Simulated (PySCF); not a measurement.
Gas-phase reaction: Si(NH₂)₄ + 3 Si + 2 H₃SiNH₂ ⇌ 6 HSiNH₂

Energies from PySCF (xtb for GFN2), thermal terms from the rigid-rotor harmonic-oscillator model, ideal gas at 1 bar. † marks an energy on the PBE0/def2-TZVP geometry and frequencies; other levels use their own. MP2 freezes the core. Open shells (unrestricted): Si (multiplicity 3); the rest are closed-shell singlets. GFN2 has no spin-polarisation term. Spin-orbit splitting is ignored; it lowers the true energy and changes the entropy of Si. Si(NH₂)₄, H₃SiNH₂, HSiNH₂: computed as isolated molecules; such fragments, hydroxides, amides, oligomers or adducts are transient or little studied in the gas. MP2 isn't extrapolated to the basis-set limit.

PBE/def2-SVP gives ΔH°(298 K) = -335 kJ.

Question: What do GFN2-xTB, r2SCAN/def2-TZVP†, MP2/def2-SVP† give?

Answer: GFN2-xTB: -315 kJ; r2SCAN/def2-TZVP†: -193 kJ; MP2/def2-SVP†: -174 kJ. For scale, ΔH°(298 K) is -335 kJ at this level, -285 kJ at ωB97M-V/def2-TZVP†, and runs from -341 to 64 kJ over the 18 levels computed († marks an energy on the PBE0/def2-TZVP geometry).
